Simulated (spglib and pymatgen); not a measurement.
```cif
data_Ag4Ce4Cl24Rb8
_chemical_formula_sum 'Rb8 Ce4 Ag4 Cl24'
_space_group_name_H-M_alt 'Fm-3m'
_space_group_IT_number 225
_space_group_name_Hall '-F 4 2 3'
_cell_length_a 10.97472
_cell_length_b 10.97472
_cell_length_c 10.97472
_cell_angle_alpha 90.000
_cell_angle_beta 90.000
_cell_angle_gamma 90.000
loop_
_atom_site_label
_atom_site_type_symbol
_atom_site_symmetry_multiplicity
_atom_site_Wyckoff_symbol
_atom_site_fract_x
_atom_site_fract_y
_atom_site_fract_z
_atom_site_occupancy
Rb1 Rb 8 c 0.25000 0.25000 0.25000 1
Ce1 Ce 4 b 0.50000 0.50000 0.50000 1
Ag1 Ag 4 a 0.00000 0.00000 0.00000 1
Cl1 Cl 24 e 0.00000 0.00000 0.25019 1
```

Problem. With the formal charges Rb +1, Ce +3, Ag +1, Cl -1, give the electrostatic site potentials and the Ewald energy per formula unit.

Solution. Ewald energy -69.58 eV per Rb2CeAgCl6 (-6714 kJ/mol). Potentials: Rb (8c) -7.07 V, Ce (4b) -20.84 V, Ag (4a) -11.64 V, Cl (24e) 8.48 V (zero of potential: the cell average). This is the point-charge term alone, without repulsion, polarisation or covalency.

Structure: Materials Project mp-1110809, relaxed with DFT. Analysis: spglib and pymatgen, 0.01 Å.
